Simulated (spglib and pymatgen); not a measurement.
DyGa₅Co in P4/mmm

```cif
data_CoDyGa5
_chemical_formula_sum 'Dy1 Ga5 Co1'
_space_group_name_H-M_alt 'P4/mmm'
_space_group_IT_number 123
_space_group_name_Hall '-P 4 2'
_cell_length_a 4.17225
_cell_length_b 4.17225
_cell_length_c 6.75633
_cell_angle_alpha 90.000
_cell_angle_beta 90.000
_cell_angle_gamma 90.000
loop_
_atom_site_label
_atom_site_type_symbol
_atom_site_symmetry_multiplicity
_atom_site_Wyckoff_symbol
_atom_site_fract_x
_atom_site_fract_y
_atom_site_fract_z
_atom_site_occupancy
Dy1 Dy 1 a 0.00000 0.00000 0.00000 1
Ga1 Ga 1 c 0.50000 0.50000 0.00000 1
Ga2 Ga 4 i 0.00000 0.50000 0.31161 1
Co1 Co 1 b 0.00000 0.00000 0.50000 1
```

Question: How many optical modes are there at Γ, of which symmetry, and which show in IR and Raman spectra?

Answer: Point group 4/mmm, 7 atoms in the primitive cell, 21 modes. Γ = A1g + B1g + 2Eg + 4A2u + B2u + 5Eu. Acoustic: A2u + Eu. IR active: 3A2u + 4Eu. Raman active: A1g + B1g + 2Eg. Silent: B2u. (Labels as in phonopy's character tables, standard setting.)

Coordinates from mp-1078003 of the Materials Project (computed, not measured). Worked out with spglib and pymatgen to 0.01 Å.
